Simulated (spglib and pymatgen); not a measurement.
Rb3NaTiO4 in P2₁/c

Space group P2₁/c (No. 14); a = 10.8854 Å, b = 6.5005 Å, c = 11.0142 Å, α = 90.00°, β = 112.64°, γ = 90.00°

| atom | site | symmetry | x | y | z |
|---|---|---|---|---|---|
| Rb | 4e | 1 | 0.0381 | 0.8455 | 0.1695 |
| Rb | 4e | 1 | 0.3202 | 0.1232 | 0.3945 |
| Rb | 4e | 1 | 0.5442 | 0.1155 | 0.1890 |
| Na | 4e | 1 | 0.1279 | 0.3881 | 0.1086 |
| Ti | 4e | 1 | 0.7587 | 0.1358 | 0.0146 |
| O | 4e | 1 | 0.7918 | 0.0211 | 0.1774 |
| O | 4e | 1 | 0.4091 | 0.7495 | 0.0457 |
| O | 4e | 1 | 0.8870 | 0.3383 | 0.0382 |
| O | 4e | 1 | 0.2342 | 0.0721 | 0.0983 |

### Question
Expand the sites to the full conventional cell.

### Answer
36 atoms, in fractional coordinates:

```csv
atom,x,y,z
Rb,0.0381,0.6545,0.6695
Rb,0.0381,0.8455,0.1695
Rb,0.9619,0.1545,0.8305
Rb,0.9619,0.3455,0.3305
Rb,0.3202,0.1232,0.3945
Rb,0.3202,0.3768,0.8945
Rb,0.6798,0.6232,0.1055
Rb,0.6798,0.8768,0.6055
Rb,0.4558,0.6155,0.3110
Rb,0.4558,0.8845,0.8110
Rb,0.5442,0.1155,0.1890
Rb,0.5442,0.3845,0.6890
Na,0.1279,0.1119,0.6086
Na,0.1279,0.3881,0.1086
Na,0.8721,0.6119,0.8914
Na,0.8721,0.8881,0.3914
Ti,0.2413,0.6358,0.4854
Ti,0.2413,0.8642,0.9854
Ti,0.7587,0.1358,0.0146
Ti,0.7587,0.3642,0.5146
O,0.2082,0.5211,0.3226
O,0.2082,0.9789,0.8226
O,0.7918,0.0211,0.1774
O,0.7918,0.4789,0.6774
O,0.4091,0.7495,0.0457
O,0.4091,0.7505,0.5457
O,0.5909,0.2495,0.4543
O,0.5909,0.2505,0.9543
O,0.1130,0.6617,0.9618
O,0.1130,0.8383,0.4618
O,0.8870,0.1617,0.5382
O,0.8870,0.3383,0.0382
O,0.2342,0.0721,0.0983
O,0.2342,0.4279,0.5983
O,0.7658,0.5721,0.4017
O,0.7658,0.9279,0.9017
```

The structure is the DFT-relaxed one (GGA, GGA+U or r2SCAN) of Materials Project entry mp-560476. (spglib and pymatgen; tolerance 0.01 Å.)
